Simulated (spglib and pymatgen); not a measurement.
Space group Fmm2 (No. 42); a = 6.2363 Å, b = 24.0016 Å, c = 6.2509 Å, α = β = γ = 90.00°

```
atom  site  symmetry       x       y       z
----  ----  --------  ------  ------  ------
Pb      8c       m..  0.0000  0.3073  0.4980
Se      8c       m..  0.0000  0.1894  0.4850
```

In the conventional cell, repeated periodically, the Pb atom at (0.0000, 0.3073, 0.4980) of the first cell is replaced by Sc; no atom relaxes.

Task: What space group results, and how do the sites split?

Result: Monoclinic, point group m (order 2, from 4), Pearson symbol mP16. Geometry alone; nothing is said of energy. Sites in one of the equivalent settings:

Space group Pm (No. 6); a = 6.2509 Å, b = 6.2363 Å, c = 24.0016 Å, α = β = γ = 90.00°

```
atom  site  symmetry       x       y       z
----  ----  --------  ------  ------  ------
Pb      1a         m  0.0020  0.0000  0.8073
Pb      1b         m  0.0020  0.5000  0.6927
Se      1b         m  0.0150  0.5000  0.8106
Se      1a         m  0.0150  0.0000  0.6894
Pb      1a         m  0.5020  0.0000  0.3073
Pb      1b         m  0.5020  0.5000  0.1927
Se      1b         m  0.5150  0.5000  0.3106
Se      1a         m  0.5150  0.0000  0.1894
Pb      1b         m  0.5020  0.5000  0.8073
Sc      1a         m  0.5020  0.0000  0.6927
Se      1a         m  0.5150  0.0000  0.8106
Se      1b         m  0.5150  0.5000  0.6894
Pb      1b         m  0.0020  0.5000  0.3073
Pb      1a         m  0.0020  0.0000  0.1927
Se      1a         m  0.0150  0.0000  0.3106
Se      1b         m  0.0150  0.5000  0.1894
```

Coordinates from mp-22009 of the Materials Project (computed, not measured). Worked out with spglib and pymatgen to 0.01 Å.
